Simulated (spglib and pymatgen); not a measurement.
A powder of Er$_{2}$P$_{7}$Rh$_{12}$ is trigonal.

Simulated powder pattern, Cu Kα, λ = 1.54184 Å (kinematic, ideal powder, no thermal factors, no anomalous dispersion; the 18 strongest lines at most, above 1 %, up to 2θ = 90°):

```json
[
 {"2θ (°)": "28.66", "I/Imax (%)": "14"},
 {"2θ (°)": "37.15", "I/Imax (%)": "100"},
 {"2θ (°)": "37.82", "I/Imax (%)": "8.8"},
 {"2θ (°)": "40.36", "I/Imax (%)": "4.3"},
 {"2θ (°)": "43.95", "I/Imax (%)": "5.0"},
 {"2θ (°)": "46.21", "I/Imax (%)": "6.7"},
 {"2θ (°)": "47.29", "I/Imax (%)": "15"},
 {"2θ (°)": "48.14", "I/Imax (%)": "6.4"},
 {"2θ (°)": "50.78", "I/Imax (%)": "18"},
 {"2θ (°)": "56.24", "I/Imax (%)": "5.5"},
 {"2θ (°)": "61.19", "I/Imax (%)": "4.5"},
 {"2θ (°)": "64.57", "I/Imax (%)": "8.0"},
 {"2θ (°)": "66.54", "I/Imax (%)": "3.5"},
 {"2θ (°)": "71.90", "I/Imax (%)": "12"},
 {"2θ (°)": "74.23", "I/Imax (%)": "3.7"},
 {"2θ (°)": "76.30", "I/Imax (%)": "3.9"},
 {"2θ (°)": "81.17", "I/Imax (%)": "9.9"},
 {"2θ (°)": "86.46", "I/Imax (%)": "7.0"}
]
```

Problem. What lattice and cell parameters give these lines?

Solution. Centring P, a = b = 9.515 Å, c = 3.844 Å, α = β = 90.00°, γ = 120.00°. Lines: 28.66° (1 2 -3 0)+(2 1 -3 0), 37.15° (1 2 -3 1)+(3 -1 -2 1), 37.82° (2 2 -4 0), 40.36° (0 3 -3 1)+(3 0 -3 1), 43.95° (4 0 -4 0), 46.21° (4 -3 -1 1)+(4 -1 -3 1), 47.29° (0002), 48.14° (2 3 -5 0)+(3 2 -5 0), 50.78° (4 1 -5 0)+(1 4 -5 0), 56.24° (3 -1 -2 2)+(1 2 -3 2), 61.19° (5 0 -5 1)+(0 5 -5 1), 64.57° (6 -2 -4 1)+(2 4 -6 1), 66.54° (0 4 -4 2)+(4 0 -4 2), 71.90° (4 1 -5 2)+(5 -4 -1 2), 74.23° (3 4 -7 1)+(7 -3 -4 1), 76.30° (7 -5 -2 1)+(5 2 -7 1), 81.17° (3 -1 -2 3)+(1 2 -3 3), 86.46° (3 5 -8 1)+(8 -3 -5 1). The structure behind the pattern has space group P-3 (No. 147); the lines alone need not fix it.

The structure is the DFT-relaxed one (GGA, GGA+U or r2SCAN) of Materials Project entry mp-1225638. Analysis: spglib and pymatgen, 0.01 Å.
